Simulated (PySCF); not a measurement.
Gas-phase reaction: 3 In(CH₃)₃.NH₃ + C₂H₃ (vinyl) → 3 In(CH₃)₂NH₂ + 5 CH₃

Method: PySCF energies plus ideal-gas RRHO corrections (1 bar). † marks an energy on the PBE0/def2-TZVP geometry and frequencies; other levels use their own. Open shells (unrestricted): C₂H₃ (vinyl) (multiplicity 2), CH₃ (multiplicity 2); the rest are closed-shell singlets. B3LYP is the form with VWN-RPA correlation. In: scalar-relativistic def2 core potential, no spin-orbit coupling. Adducts (In(CH₃)₃.NH₃) have no counterpoise correction, and HF, PBE, BLYP, B3LYP and PBE0 lack dispersion. In(CH₃)₃.NH₃, In(CH₃)₂NH₂: computed as isolated molecules; such fragments, hydroxides, amides, oligomers or adducts are transient or little studied in the gas.

B3LYP/def2-TZVP† gives ΔH°(298 K) = 599 kJ.

Q: What do PBE0/def2-TZVP, LDA/def2-TZVP†, BLYP/def2-TZVP† give?

A: PBE0/def2-TZVP: 648 kJ; LDA/def2-TZVP†: 861 kJ; BLYP/def2-TZVP†: 580 kJ. For scale, ΔH°(298 K) is 599 kJ at this level, 705 kJ at ωB97M-V/def2-TZVP†, and runs from 580 to 861 kJ over the 10 levels computed.
